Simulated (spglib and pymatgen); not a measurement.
HoMg2 in P6/mmm

Space group P6/mmm (No. 191); a = b = 5.2032 Å, c = 3.2548 Å, α = β = 90.00°, γ = 120.00°

```tsv
atom	site	symmetry	x	y	z
Ho	1b	6/mmm	0.0000	0.0000	0.5000
Mg	2c	-6m2	0.3333	0.6667	0.0000
```

In the conventional cell, repeated periodically, the Mg atom at (0.3333, 0.6667, 0.0000) of the first cell is removed; no atom relaxes.

What space group results, and how do the sites split?

Hexagonal, point group -6m2 (order 12, from 24), Pearson symbol hP2. Sites in one of the equivalent settings:

Space group P-6m2 (No. 187); a = 5.203 Å, b = 5.203 Å, c = 3.255 Å, α = 90.00°, β = 90.00°, γ = 120.00°

```csv
atom,site,symmetry,x,y,z
Ho,1b,-6m2,0.0000,0.0000,0.5000
Mg,1e,-6m2,0.6667,0.3333,0.0000
```

The structure is the DFT-relaxed one (GGA, GGA+U or r2SCAN) of Materials Project entry mp-1184881. (spglib and pymatgen; tolerance 0.01 Å.)
